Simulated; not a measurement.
**Convergence test for a (001) slab of TePd3 (cut from a parent of space group no. 65; 4 atoms in the cell)**

```
CELL_PARAMETERS angstrom
      3.51623     0.00000     0.00000
     -3.53343     3.51619     0.00000
      0.00000     0.00000    14.26060
ATOMIC_POSITIONS crystal
  Pd 0.00000 0.50000 0.54878
  Pd 0.00000 0.50000 0.35062
  Pd 0.00000 0.00000 0.44969
  Te 0.00000 0.00000 0.64938
```

Level of theory: LDA (PW92), harder PAW files (source: dft) made with PBE (plane waves).

The starting cell comes from a database of computed structures (which also holds hypothetical and non-ambient phases and stackings), without a prior relaxation at this level. The slab is cut from that crystal, and its faces are unrelaxed. Spin polarisation is off. In the base run, forces exceed 1 eV/Å.

Held fixed: kpoints.mp_grid.grid = 13 13 1; hamiltonian.xc = lda; hamiltonian.pseudopotentials = {kind: paw, source: dft}; scf.occupations.method = gaussian; scf.occupations.width = 0.2 eV; efield.axis = 3; efield.dipole_correction = true.

ΔF is the free energy per atom less that of the last row (1280 eV).

```csv
basis.ecutwfc,ΔF (meV/atom),largest force (eV/Å),plane waves,iterations,rough core time (s)
255 eV,30398.0,2.110,1685,12,20
320 eV,7480.5,2.765,2297,11,30
385 eV,1524.3,1.980,3017,10,20
450 eV,…,2.067,3793,11,30
510 eV,…,2.088,4629,11,40
575 eV,2.5,2.082,5511,11,50
640 eV,1.10,2.082,6475,11,60
735 eV,1.04,2.082,7951,11,80
830 eV,0.90,2.082,9631,11,90
960 eV,0.43,2.082,11865,10,100
1120 eV,0.30,2.082,15089,10,100
1280 eV,0.00,2.082,18355,10,200
```

**Question.** What belongs in the gaps?

**Answer.** 
- 450 eV, ΔF (meV/atom): 240.9
- 510 eV, ΔF (meV/atom): 31.5

Keys are those of the program.
